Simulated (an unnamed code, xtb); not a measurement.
One start, two levels: [In(Me)2(NH3)]+ (intended: bonds 6 C–H, 2 C–In, 3 H–N, 1 In–N), bond In1-C6 stretched by 1.4 A.

```xyz
13

In    -0.6412     0.2854    -0.1709
C     -1.7198     0.8029    -2.0883
H     -1.0382     1.3944    -2.6999
H     -2.6149     1.3708    -1.8341
H     -1.9790    -0.1317    -2.5846
C      0.2335    -0.1675     3.3522
H      1.0880    -0.8362     3.4000
H     -0.6271    -0.5919     3.8663
H      0.4779     0.8120     3.7599
N      1.4599    -0.6265    -1.1405
H      1.4100    -1.6349    -1.2825
H      2.2610    -0.4595    -0.5322
H      1.6902    -0.2173    -2.0453
```
Charge +1, spin multiplicity 1.

With GFN2-xTB (xtb 6.7.1) the first stationary point (very flat minimum (lowest mode 5i cm⁻¹; its symmetry is not resolved)) lies 43.7 kcal/mol below the start; the intended bonds are there; point group C1.

Problem. What does PBE0-D3(BJ)/def2-TZVP with def2 ECPs, restricted (unnamed code) give from the same start?

Solution. The same connectivity: the first stationary point (very flat minimum (lowest mode 10 cm⁻¹; its symmetry is not resolved)) lies 74.5 kcal/mol below the start; the intended bonds are there; point group C1.
Bonds (Å): In1–C2 2.105, In1–C6 2.105, In1–N10 2.375, C2–H3 1.091, C2–H4 1.089, C2–H5 1.091, C6–H7 1.091, C6–H8 1.089, C6–H9 1.091, N10–H11 1.018, N10–H12 1.017, N10–H13 1.017; angles (°): C2–In1–C6 160.5, C2–In1–N10 99.8, C6–In1–N10 99.7, In1–C2–H3 109.2, In1–C2–H4 110.4, In1–C2–H5 109.3, H3–C2–H4 109.3, H3–C2–H5 109.2, H4–C2–H5 109.5, In1–C6–H7 109.3, In1–C6–H8 110.3, In1–C6–H9 109.2, H7–C6–H8 109.5, H7–C6–H9 109.1 (the first ones only).  Bonds are judged by distance (1.2 times the sum of covalent radii, 1.32 for bridging hydrogen, 1.5 where pieces are held stiffly; atoms across a flat four-ring of two O, N, S or halogen bridges, and doubly bridged s-block atoms, are not joined).
